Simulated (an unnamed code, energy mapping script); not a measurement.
## CrTe: energy mapping under LDA+U (4.2 eV)

How strongly do the moments of CrTe couple under LDA+U (4.2 eV)? The plan is to run several orders and fit a Heisenberg model.

Program: the unnamed code. Level of theory: LDA with U = 4.2 eV on Cr d, ortho-atomic projectors, starting moments of 0.5 μB, cutoff 250 eV; plane waves, U on orthogonalised atomic orbitals unless named otherwise, collinear spin, no spin–orbit coupling. Results are calculated unless marked as measured.

## (1) The starting structure

The structure is hexagonal, space group P6_3/mmc (No. 194). Conventional cell: a = 3.981 Å, b = 3.981 Å, c = 6.211 Å, α = 90.00°, β = 90.00°, γ = 120.00°. Cr has 6 Te at 2.77 Å and 2 Cr at 3.11 Å nearest. Te has 6 Cr at 2.77 Å nearest. Farther neighbours and most contacts between anions are not listed.

A Hubbard U penalises fractional filling of the shell. It raises the cost of virtual hops to the neighbours, so couplings that rest on such hops usually weaken. Settings are also changed on purpose: starting moments of 0.5 μB, cutoff 250 eV.

## (2) Seed run in the crystal's own cell

A corrected shell can settle in several orbital fillings. One parallel run, with an occupation width a fifth wider than the orders use, therefore is to supply the occupation matrices. All orders start from them.

File input.yaml:

```yaml
crystal:
  lattice:
    - [3.981, 0.0, 0.0]
    - [-1.9905, 3.447647132, 0.0]
    - [0.0, 0.0, 6.211]
  atoms:
    - { symbol: Cr, position: [0.0, 0.0, 0.0], spin: 0.5 }
    - { symbol: Cr, position: [0.0, 0.0, 0.5], spin: 0.5 }
    - { symbol: Te, position: [0.333333333, 0.666666667, 0.25] }
    - { symbol: Te, position: [0.666666667, 0.333333333, 0.75] }
magnetization:
  spin_polarized: true
kpoints:
  mp_grid: { grid: [11, 11, 6] }
hamiltonian:
  xc: lda
  hubbard:
    sites: [{ species: Cr, l: d, u_eff: 4.2 }]
    projectors: ortho-atomic
scf:
  occupations: { method: fermi_dirac, width: 0.06 }
output:
  eigenvalues: true
basis:
  ecutwfc: 250.0
```

The run is started by

```
$ dft run input.yaml --threads 4 --pin off --max-ram 8192MiB --backend cpu --events-out ev --progress --plain --runs-dir out
```

Numbers of over 12 decimals in the logs are rounded to 6 here.

Log:

```text
Warning: basis.ecutwfc = 250 eV is below the records' recommended 420 eV, and the density's cutoff is lower with it unless basis.ecutrho_ratio is high enough to keep the records' density cutoff: compare with a run at a higher cutoff
Engine: dft, aarch64-unknown-linux-gnu
Pseudopotentials: kind: paw
Pseudopotential: Cr, paw, valence charge 14, recommended cutoff 420 eV (normal), Cr.paw
Pseudopotential: Te, paw, valence charge 16, recommended cutoff 420 eV (normal), Te.paw
Functional definition: SPW92
  exchange = slater_x
  correlation = pw_c
Crystal: 4 atoms, lattice volume = 85.246 Å³
Basis set: ecut = 250 eV, 761 PW (Γ)
Bands: 37, of which v1, the nominal top of the filled ones, is band 30 counted from 1 (29 counted from 0)
Symmetry: 24 space group operations
Space group: P63/mmc (ITA 194), of the structure as read, at distance tolerance 4.4e-5 Å
Magnetic group: BNS 194.263 (UNI 1493), of the structure as read, at distance tolerance 4.4e-5 Å
k-points: 64 of 726
Non-local potential: Cr, projectors of the file, l = 0: 3, l = 1: 2, l = 2: 3, l = 3: 1
Non-local potential: Te, projectors of the file, l = 0: 2, l = 1: 2, l = 2: 2, l = 3: 2
PAW form: soft (Blöchl's): semilocal exchange-correlation on the pseudo side does not see the compensation charge
PAW frozen core: Cr, regenerated for the run's functional, and the local potential with it (the file was generated under x = pbe(κ = 0.804, μ = 0.219515), c = pbe(β = 0.066725))
PAW frozen core: Te, regenerated for the run's functional, and the local potential with it (the file was generated under x = pbe(κ = 0.804, μ = 0.219515), c = pbe(β = 0.066725))
PAW one-centre angular grid: Cr, 590 points (default); XC on 64 Gauss nodes
PAW one-centre angular grid: Te, 590 points (default); XC on 64 Gauss nodes
Initial density: superposition of atomic densities (chi_scale 0.1, normalization cell)
Starting moments: Σ|m| = 1 μB on 2 of 4 sites
Initial wavefunctions: pseudopotential atomic-orbital guess
Functional: x = slater, c = lda
SCF iter   1: F=—  HF=-20286.525944 eV  |F-HF|=—  |Δ(HF+E_count)|=         —  Δρ=1.02e-1 (↑4.38e-2 ↓1.02e-1)  dr2=1.74e1  dr2_m=1.00e0  M=2.985 μB ∫|m|=3.009 μB  β_m=1.00  ethr=3.10e-3  ⟨swp⟩=6.0  Hψ=16374  notcnv=0
preconditioner: auto → Kerker (q_TF=auto, 2.573 Å⁻¹)  [metal: Δε(μ)=0.008 eV  Ē_g=6.436 eV  σ=0.060 eV  W_gap=0.04  n_scr=22 (ndim 8)  ℏωp=19.7 eV  f_vac=0.000  D(μ)=6.75/eV (n_scr^D=96)]
spin=Collinear: Kerker preconditioning applied to the charge; magnetization (m = ρ↑ − ρ↓) channel mixes plain (no charge-response kernel on spin).
[...]
SCF iter   9: F=—  HF=-20291.045092 eV  |F-HF|=—  |Δ(HF+E_count)|=   2.42e-3  Δρ=4.35e-4 (↑4.35e-4 ↓3.69e-4)  dr2=4.26e-4  dr2_m=1.44e-5  M=8.001 μB ∫|m|=9.080 μB  β_m=0.69  ethr=2.94e-6  ⟨swp⟩=2.0  Hψ=6124  notcnv=0  defer=101
SCF iter  10: F=—  HF=-20291.045069 eV  |F-HF|=—  |Δ(HF+E_count)|=   2.26e-5  Δρ=1.64e-4 (↑1.51e-4 ↓1.64e-4)  dr2=6.19e-5  dr2_m=1.02e-5  M=8.001 μB ∫|m|=9.085 μB  β_m=0.84  ethr=7.09e-7  ⟨swp⟩=1.6  Hψ=5753  notcnv=0  defer=101
SCF iter  11: F=—  HF=-20291.045077 eV  |F-HF|=—  |Δ(HF+E_count)|=   8.38e-6  Δρ=3.50e-5 (↑2.94e-5 ↓3.50e-5)  dr2=6.11e-6  dr2_m=5.05e-8  M=8.001 μB ∫|m|=9.086 μB  β_m=0.92  ethr=1.03e-7  ⟨swp⟩=2.0  Hψ=5840  notcnv=0  defer=102
SCF iter  12: F=—  HF=-20291.045077 eV  |F-HF|=—  |Δ(HF+E_count)|=   5.27e-7  Δρ=1.87e-5 (↑7.63e-6 ↓1.87e-5)  dr2=5.65e-7  dr2_m=7.66e-8  M=8.001 μB ∫|m|=9.086 μB  β_m=0.96  ethr=1.02e-8  ⟨swp⟩=2.0  Hψ=6093  notcnv=0  defer=102
SCF iter  13: F=-20291.045077 eV  HF=-20291.045077 eV  |F-HF|=1.36e-9  |Δ(HF+E_count)|=   4.05e-8  Δρ=7.87e-6 (↑7.87e-6 ↓4.59e-6)  dr2=3.93e-8  dr2_m=2.31e-8  M=8.001 μB ∫|m|=9.086 μB  ethr=1.67e-10  ⟨swp⟩=3.4  Hψ=13400  notcnv=0
SCF 1 converged in 13 iterations: F = -20291.045077 eV  dr2 = 3.93e-8
[...]
SCF converged after 13 iterations
Magnetization: 8.0014 μB (34.0007 up, 25.9993 down)
Absolute magnetization: 9.0935 μB (∫|ρ↑−ρ↓|, with the PAW one-centre terms)
Spin contamination: 0.4986 ħ² per cell (⟨S²⟩ above its minimum at these occupations)
Per-site moments (μB) at R_I (Å): [(3.885217, 1.144182), (3.885217, 1.144182), (-0.218467, 1.144182), (-0.218467, 1.144182)]
Free energy (F): -20291.045077 eV
Harris-Foulkes:  -20291.045077 eV  (|F-HF|=1.36e-9)
Internal energy: -20291.028908 eV  (E = F + TS)
E sigma→0 (E₀):  -20291.036993 eV
Entropy (-TS):   -0.016169 eV (-4.042 meV/atom)
Fermi energy:    12.622900 eV
--- Per-component energies (eV) ---
  E_band       = -891.233041
  E_kinetic    = 1078.116383
  E_local      = -5314.563896  (includes V_loc(G=0)·N_el)
  E_nonlocal   = -414.516108
  E_hartree    = 2826.415719
  E_xc         = -526.570608
  E_vxc        = -567.512137  (∫ρ·V_xc dr)
  E_hubbard    = 2.689732  (on-site DFT+U / exact-exchange correction)
  E_vhub       = -15.735079  (the Hubbard potential's part of the band-sum identity)
  E_paw        = -11333.105867  (= ΣΔE_a)
  E_vpaw       = -1309.862440  (= ΣTr[D̂ρ^β])
  E_aug_tail   = -0.000152  (compensation charges beyond the density's cutoff)
  E_ewald      = -6611.581683
  E_core_change = 2.087572  (= ΣΔE_core)
  E_smearing   = -0.016169  (= −TS)
  E_closure    = -0.000000  (closes the sum)
  Σ components = -20291.045077   (vs F -20291.045077, Δ=0.00e0)
--- Band table (eV; the first three rows and the last of 128) ---
  k-point 0 ↑: bands = [... 26 lower, 9.2130, 9.2130, 10.1783, 10.1783, 11.0917, 11.9975, 11.9975, 12.6366, ... 3 higher]
  k-point 1 ↑: bands = [... 26 lower, 9.1321, 9.1321, 9.9036, 9.9036, 10.9888, 12.0439, 12.2997, 12.2997, ... 3 higher]
  k-point 2 ↑: bands = [... 26 lower, 9.0689, 9.0689, 9.5412, 9.5412, 10.6539, 11.0423, 12.9159, 12.9159, ... 3 higher]
  k-point 63 ↓: bands = [... 26 lower, 15.4202, 15.4202, 15.9942, 15.9942, 16.4622, 16.4622, 16.7725, 16.7725, ... 3 higher]
Occupation matrices written to <dir>
```

It took 4.8 s on 4 threads of Arm Neoverse V1, shared host; peak memory 0.55 GiB.

Reading the cycles: dr2 is the Hartree energy of the density residual (eV), the measure of convergence; HF is the Harris–Foulkes estimate of the energy, which meets the free energy F at convergence.

Residual by cycle:

cycle, log10 residual and a bar from the least value:
```
        1        1.2 ##############################
        2       -0.3 #########################
        3       -0.6 ########################
        4       -1.4 #####################
        5       -1.2 ######################
        6       -1.1 ######################
        8       -2.8 ################
        9       -3.4 ##############
       10       -4.2 ###########
       11       -5.2 ########
       12       -6.2 ####
       13       -7.4
```

The run finished with changed settings (start = 0.5 and ecut = 250); it serves as a test.

## (3) Run 1 (parallel; cell A, 4 atoms)

The parallel order is the zero of energy for this cell and mesh.

input.yaml, the sections that differ from step 2:

```yaml
hamiltonian:
  xc: lda
  hubbard:
    sites:
      - { species: Cr, l: d, u_eff: 4.2 }
      - { site: 0, l: d, u_eff: 4.2, starting_ns: [{ spin: up, occupation_matrix: cr1_major }, { spin: down, occupation_matrix: cr1_minor }] }
      - { site: 1, l: d, u_eff: 4.2, starting_ns: [{ spin: up, occupation_matrix: cr2_major }, { spin: down, occupation_matrix: cr2_minor }] }
    projectors: ortho-atomic
    occupation_matrices:
      cr1_major:
        matrix:
          - [0.98, 0.0, 0.0, 0.0, 0.0]
          - [0.0, 0.896, 0.0, 0.0, -0.063]
          - [0.0, 0.0, 0.896, -0.063, 0.0]
          - [0.0, 0.0, -0.063, 0.94, 0.0]
          - [0.0, -0.063, 0.0, 0.0, 0.94]
      cr1_minor:
        matrix:
          - [0.042, 0.0, 0.0, 0.0, 0.0]
          - [0.0, 0.1, 0.0, 0.0, 0.048]
          - [0.0, 0.0, 0.1, 0.048, 0.0]
          - [0.0, 0.0, 0.048, 0.067, 0.0]
          - [0.0, 0.048, 0.0, 0.0, 0.067]
      cr2_major:
        matrix:
          - [0.98, 0.0, 0.0, 0.0, 0.0]
          - [0.0, 0.896, 0.0, 0.0, 0.063]
          - [0.0, 0.0, 0.896, 0.063, 0.0]
          - [0.0, 0.0, 0.063, 0.94, 0.0]
          - [0.0, 0.063, 0.0, 0.0, 0.94]
      cr2_minor:
        matrix:
          - [0.042, 0.0, 0.0, 0.0, 0.0]
          - [0.0, 0.1, 0.0, 0.0, -0.048]
          - [0.0, 0.0, 0.1, -0.048, 0.0]
          - [0.0, 0.0, -0.048, 0.067, 0.0]
          - [0.0, -0.048, 0.0, 0.0, 0.067]
scf:
  occupations: { method: fermi_dirac, width: 0.05 }
# crystal, magnetization, kpoints, output, basis: as in step 2
```

Log:

```text
[...]
Crystal: 4 atoms, lattice volume = 85.246 Å³
Basis set: ecut = 250 eV, 761 PW (Γ)
Bands: 37, of which v1, the nominal top of the filled ones, is band 30 counted from 1 (29 counted from 0)
Symmetry: 24 space group operations
[...]
k-points: 64 of 726
[...]
Starting moments: Σ|m| = 1 μB on 2 of 4 sites
[...]
SCF iter   1: F=—  HF=-20288.361167 eV  |F-HF|=—  |Δ(HF+E_count)|=         —  Δρ=1.74e-1 (↑8.42e-2 ↓1.74e-1)  dr2=8.95e0  dr2_m=1.26e1  M=7.540 μB ∫|m|=7.613 μB  β_m=1.00  ethr=3.10e-3  ⟨swp⟩=5.8  Hψ=16329  notcnv=0
[...]
SCF iter  12: F=-20291.042575 eV  HF=-20291.042575 eV  |F-HF|=2.19e-9  |Δ(HF+E_count)|=   1.86e-8  Δρ=1.17e-6 (↑1.17e-6 ↓8.10e-7)  dr2=3.27e-9  dr2_m=9.57e-11  M=8.001 μB ∫|m|=9.086 μB  ethr=1.44e-10  ⟨swp⟩=1.0  Hψ=13844  notcnv=0
SCF 1 converged in 12 iterations: F = -20291.042575 eV  dr2 = 3.27e-9
[...]
SCF converged after 12 iterations
an eigenvalue changed by more than its tolerance at an iteration that met the thresholds in force, so the SCF went on 1 time: the last check found none over its tolerance
Magnetization: 8.0013 μB (34.0006 up, 25.9994 down)
Absolute magnetization: 9.0933 μB (∫|ρ↑−ρ↓|, with the PAW one-centre terms)
[...]
Per-site moments (μB) at R_I (Å): [(3.885164, 1.144182), (3.885164, 1.144182), (-0.218470, 1.144182), (-0.218470, 1.144182)]
Free energy (F): -20291.042575 eV
[...]
Internal energy: -20291.031047 eV  (E = F + TS)
E sigma→0 (E₀):  -20291.036811 eV
Entropy (-TS):   -0.011528 eV (-2.882 meV/atom)
Fermi energy:    12.621728 eV
[...]
--- Specified on-site occupations, and those of the state reported ---
  electrons in the specified blocks: 10.0560 specified, 10.0545 found
  site 1 (l=d) ↑: largest change of an orbital's occupation 0.0008; electrons 4.6520 specified, 4.6509 found; spectral distance 0.0012
[...]
site 0 (l=d) ↓: largest change of an orbital's occupation 0.0004; electrons 0.3760 specified, 0.3764 found; spectral distance 0.0004
[...]
--- Band table (eV; the first three rows and the last of 128) ---
  k-point 0 ↑: bands = [... 26 lower, 9.2127, 9.2127, 10.1785, 10.1785, 11.0915, 11.9975, 11.9975, 12.6367, ... 3 higher]
  k-point 1 ↑: bands = [... 26 lower, 9.1318, 9.1318, 9.9038, 9.9038, 10.9887, 12.0439, 12.2997, 12.2997, ... 3 higher]
  k-point 2 ↑: bands = [... 26 lower, 9.0691, 9.0691, 9.5414, 9.5414, 10.6538, 11.0424, 12.9159, 12.9159, ... 3 higher]
  k-point 63 ↓: bands = [... 26 lower, 15.4200, 15.4200, 15.9938, 15.9938, 16.4622, 16.4622, 16.7725, 16.7725, ... 3 higher]
Occupation matrices written to <dir>
```

The job ended after 4.7 s (4 threads; peak memory 0.52 GiB; 17 s of CPU time).

The run ends ferromagnetic.

## (4) Run 2 (compensated +−; cell A, 4 atoms)

This order reverses 2 of the 2 neighbours at 3.11 Å, 0 of the 6 neighbours at 3.98 Å and 12 of the 12 neighbours at 5.05 Å, counted for an average magnetic atom.

input.yaml: that of step 3 with these lines changed.

```diff
@@ -7,3 +7,3 @@
     - { symbol: Cr, position: [0.0, 0.0, 0.0], spin: 0.5 }
-    - { symbol: Cr, position: [0.0, 0.0, 0.5], spin: 0.5 }
+    - { symbol: Cr, position: [0.0, 0.0, 0.5], spin: -0.5 }
     - { symbol: Te, position: [0.333333333, 0.666666667, 0.25] }
@@ -20,3 +20,3 @@
       - { site: 0, l: d, u_eff: 4.2, starting_ns: [{ spin: up, occupation_matrix: cr1_major }, { spin: down, occupation_matrix: cr1_minor }] }
-      - { site: 1, l: d, u_eff: 4.2, starting_ns: [{ spin: up, occupation_matrix: cr2_major }, { spin: down, occupation_matrix: cr2_minor }] }
+      - { site: 1, l: d, u_eff: 4.2, starting_ns: [{ spin: up, occupation_matrix: cr2_minor }, { spin: down, occupation_matrix: cr2_major }] }
     projectors: ortho-atomic
```

Log:

```text
[...]
Crystal: 4 atoms, lattice volume = 85.246 Å³
Basis set: ecut = 250 eV, 761 PW (Γ)
Bands: 37, of which v1, the nominal top of the filled ones, is band 30 counted from 1 (29 counted from 0)
Symmetry: 12 space group operations
[...]
k-points: 84 of 726
[...]
Starting moments: Σ|m| = 1 μB on 2 of 4 sites
Starting magnetic order: altermagnet, g-wave, bulk spin-momentum locking; spin-degenerate planes through Γ normal to [0 0 1], [1 -1 0], [1 2 0], [2 1 0] of the run's lattice
[...]
SCF iter   1: F=—  HF=-20288.288459 eV  |F-HF|=—  |Δ(HF+E_count)|=         —  Δρ=1.31e-1 (↑1.31e-1 ↓1.31e-1)  dr2=1.03e1  dr2_m=1.11e1  M=-0.000 μB ∫|m|=6.941 μB  β_m=1.00  ethr=3.10e-3  ⟨swp⟩=5.9  Hψ=21346  notcnv=0  defer=12
[...]
SCF iter  13: F=-20290.416661 eV  HF=-20290.416661 eV  |F-HF|=1.82e-11  |Δ(HF+E_count)|=   4.29e-9  Δρ=6.14e-7 (↑6.14e-7 ↓5.98e-7)  dr2=1.19e-9  dr2_m=5.20e-11  M=0.000 μB ∫|m|=8.688 μB  ethr=9.48e-11  ⟨swp⟩=1.0  Hψ=18010  notcnv=0
SCF 1 converged in 13 iterations: F = -20290.416661 eV  dr2 = 1.19e-9
[...]
SCF converged after 13 iterations
[...]
Magnetization: 0.0000 μB (30.0000 up, 30.0000 down)
Absolute magnetization: 8.6932 μB (∫|ρ↑−ρ↓|, with the PAW one-centre terms)
[...]
Per-site moments (μB) at R_I (Å): [(3.864187, 1.144182), (-3.864187, 1.144182), (1.7769391795309563e-7, 1.144182), (1.7769391814486733e-7, 1.144182)]
Free energy (F): -20290.416661 eV
[...]
Internal energy: -20290.384576 eV  (E = F + TS)
E sigma→0 (E₀):  -20290.400618 eV
Entropy (-TS):   -0.032085 eV (-8.021 meV/atom)
Fermi energy:    12.533306 eV
[...]
--- Specified on-site occupations, and those of the state reported ---
  electrons in the specified blocks: 10.0560 specified, 10.0479 found
[...]
--- Band table (eV; the first three rows and the last of 168) ---
  k-point 0 ↑: bands = [... 26 lower, 12.0153, 12.0153, 12.4144, 12.4144, 12.5725, 15.6011, 15.9968, 15.9968, ... 3 higher]
  k-point 1 ↑: bands = [... 26 lower, 11.6022, 11.6022, 11.9941, 12.8692, 12.8692, 15.4373, 15.9242, 15.9242, ... 3 higher]
  k-point 2 ↑: bands = [... 26 lower, 10.9728, 11.1941, 11.1941, 13.3793, 13.3793, 15.2008, 15.7592, 15.7592, ... 3 higher]
  k-point 83 ↓: bands = [... 26 lower, 9.5375, 9.9109, 9.9748, 12.5717, 12.8678, 15.6299, 16.1987, 16.2094, ... 3 higher]
Occupation matrices written to <dir>
```

Wall time 6.4 s (4 threads); peak memory 0.57 GiB.

The run ends antiferromagnetic, 318.10 meV a magnetic atom above the parallel order of its cell (energies taken at zero occupation width, not the printed F).

## (5) Run 3 (parallel; cell B, 8 atoms)

A new cell needs its own zero of energy.

input.yaml: that of step 4 with these lines changed.

```diff
@@ -2,10 +2,14 @@
   lattice:
-    - [3.981, 0.0, 0.0]
-    - [-1.9905, 3.447647132, 0.0]
-    - [0.0, 0.0, 6.211]
+    - [-3.981, 0.0, 0.0]
+    - [0.0, 6.895294264, 0.0]
+    - [1.9905, -3.447647132, -6.211]
   atoms:
     - { symbol: Cr, position: [0.0, 0.0, 0.0], spin: 0.5 }
-    - { symbol: Cr, position: [0.0, 0.0, 0.5], spin: -0.5 }
-    - { symbol: Te, position: [0.333333333, 0.666666667, 0.25] }
-    - { symbol: Te, position: [0.666666667, 0.333333333, 0.75] }
+    - { symbol: Cr, position: [0.5, 0.5, 0.0], spin: 0.5 }
+    - { symbol: Cr, position: [0.75, 0.75, 0.5], spin: 0.5 }
+    - { symbol: Cr, position: [0.25, 0.25, 0.5], spin: 0.5 }
+    - { symbol: Te, position: [0.875, 0.208333334, 0.75] }
+    - { symbol: Te, position: [0.375, 0.708333333, 0.75] }
+    - { symbol: Te, position: [0.125, 0.791666666, 0.25] }
+    - { symbol: Te, position: [0.625, 0.291666667, 0.25] }
 magnetization:
@@ -13,3 +17,3 @@
 kpoints:
-  mp_grid: { grid: [11, 11, 6] }
+  mp_grid: { grid: [12, 6, 12] }
 hamiltonian:
@@ -20,3 +24,5 @@
       - { site: 0, l: d, u_eff: 4.2, starting_ns: [{ spin: up, occupation_matrix: cr1_major }, { spin: down, occupation_matrix: cr1_minor }] }
-      - { site: 1, l: d, u_eff: 4.2, starting_ns: [{ spin: up, occupation_matrix: cr2_minor }, { spin: down, occupation_matrix: cr2_major }] }
+      - { site: 1, l: d, u_eff: 4.2, starting_ns: [{ spin: up, occupation_matrix: cr1_major }, { spin: down, occupation_matrix: cr1_minor }] }
+      - { site: 2, l: d, u_eff: 4.2, starting_ns: [{ spin: up, occupation_matrix: cr2_major }, { spin: down, occupation_matrix: cr2_minor }] }
+      - { site: 3, l: d, u_eff: 4.2, starting_ns: [{ spin: up, occupation_matrix: cr2_major }, { spin: down, occupation_matrix: cr2_minor }] }
     projectors: ortho-atomic
```

Log:

```text
[...]
Crystal: 8 atoms, lattice volume = 170.493 Å³
Basis set: ecut = 250 eV, 1529 PW (Γ)
Bands: 74, of which v1, the nominal top of the filled ones, is band 60 counted from 1 (59 counted from 0)
Symmetry: 16 space group operations
[...]
k-points: 154 of 864
[...]
Starting moments: Σ|m| = 2 μB on 4 of 8 sites
[...]
k-point 1 ↑: bands = [... 56 lower, 9.6077, 9.6573, 9.9336, 9.9615, 10.1190, 10.1202, 11.0524, 11.9241, ... 10 higher]
  k-point 2 ↑: bands = [... 56 lower, 9.6257, 9.6637, 9.9038, 9.9049, 9.9435, 9.9714, 10.9906, 11.5127, ... 10 higher]
  k-point 153 ↓: bands = [... 56 lower, 16.0180, 16.0180, 16.1743, 16.1743, 16.3311, 16.3311, 16.5687, 16.5687, ... 10 higher]
Occupation matrices written to <dir>
[key lines of the parts left out:]
SCF converged after 12 iterations
Magnetization: 16.0010 μB (68.0005 up, 51.9995 down)
Free energy (F): -40582.115568 eV
Fermi energy:    12.640203 eV
```

Run time: 49 s. Hardware: 4 threads; peak memory 1.7 GiB.

The run ends ferromagnetic. For each magnetic atom its energy differs from the parallel run of the first cell by -8.03 meV, an error that one common reference would have brought in.

(Continued in part 2 of 2.)

[Logs and program files are shortened in this print: banners, set-up blocks, solver, clock and traceback lines can be left out without a mark of their own.]

[Logs are printed without paths, hosts, clocks, repeated set-up lines and the standing remarks that a program may print on its own settings, such as how far it seeks lower states.]

[Hosts, paths, dates, database ids (printed as entryN), source tags and the programs' standing remarks are cut or masked in the printed files.]

[Where a cell is said to come from a database of computed structures, the database is the Materials Project.]
